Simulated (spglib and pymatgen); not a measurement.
# Ho$_{3}$(Al$_{3}$Os)$_{4}$ structure problem

Space group P6₃/mmc (No. 194); a = b = 8.7646 Å, c = 9.5018 Å, α = β = 90.00°, γ = 120.00°

```csv
atom,site,symmetry,x,y,z
Ho,6h,mm2,0.1934,0.3868,0.2500
Al,4f,3m.,0.3333,0.6667,0.0120
Al,12k,.m.,0.3262,0.1631,0.0753
Al,6h,mm2,0.5610,0.1219,0.2500
Al,2b,-6m2,0.0000,0.0000,0.2500
Os,6g,.2/m.,0.5000,0.5000,0.5000
Os,2a,-3m.,0.0000,0.0000,0.0000
```

Primitive lattice vectors (Å):
```
 8.7646   0.0000   0.0000
-4.3823   7.5904   0.0000
 0.0000   0.0000   9.5018
```

Task: Give the reciprocal lattice vectors (with 2π) and the volume of the Brillouin zone.

Result: rows in 1/Å:
```
0.7169  0.4139  0.0000
0.0000  0.8278  0.0000
0.0000  0.0000  0.6613
```

Zone volume 0.3924 Å⁻³.

Task: Reduce the Γ-centred 5×5×4 Monkhorst–Pack mesh by symmetry and time reversal: how many points are left?

Result: 15 of 100.

Structure: Materials Project mp-1212256, relaxed with DFT. Worked out with spglib and pymatgen to 0.01 Å.
